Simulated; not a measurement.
Band structure of Ga3Se (P1, 4 atoms in the cell).

```yaml
crystal:
  lattice:
    - [4.43246, 0.00000, 0.00000]
    - [0.00000, 4.43246, 0.00000]
    - [0.00000, 0.00000, 4.43246]
  atoms:
    - { symbol: Ga, position: [0.96558, 0.49720, 0.50791] }
    - { symbol: Ga, position: [0.52907, 0.00293, 0.48654] }
    - { symbol: Ga, position: [0.50181, 0.51582, 0.00018] }
    - { symbol: Se, position: [0.00353, 0.98405, 0.00537] }
```

Method of the run: PBEsol, PAW files made with PBE (plane waves).

Settings: basis.ecutwfc = 420 eV; kpoints.mp_grid.grid = 4 4 4; hamiltonian.xc = pbesol; hamiltonian.pseudopotentials = {kind: paw} (the program's default PAW files); scf.occupations.method = gaussian; scf.occupations.width = 0.05 eV; kpoints.band_path.npoints = 8.

The starting cell comes from a database of computed structures (which also holds hypothetical and non-ambient phases and stackings), without a prior relaxation at this level. Its atoms were displaced at random from the sites of space group no. 221.

Levels in eV from the Fermi level, bands 25 to 32:
| point | 25 | 26 | 27 | 28 | 29 | 30 | 31 | 32 |
|---|---|---|---|---|---|---|---|---|
| Γ | -3.73 | -2.84 | -2.79 | 1.51 | 1.55 | 1.62 | 4.27 | 4.33 |
| X | -2.82 | -2.21 | -1.22 | -0.33 | -0.11 | 1.04 | 3.87 | 4.09 |
| M | -2.20 | -1.09 | -0.75 | -0.48 | 1.24 | 1.36 | 1.62 | 2.18 |
| R | -4.89 | -4.68 | -4.48 | -3.37 | 3.92 | 3.96 | 3.97 | 8.36 |

Bands cross the Fermi level along this path, so the cell is metallic at this level.

Keys are those of the program.
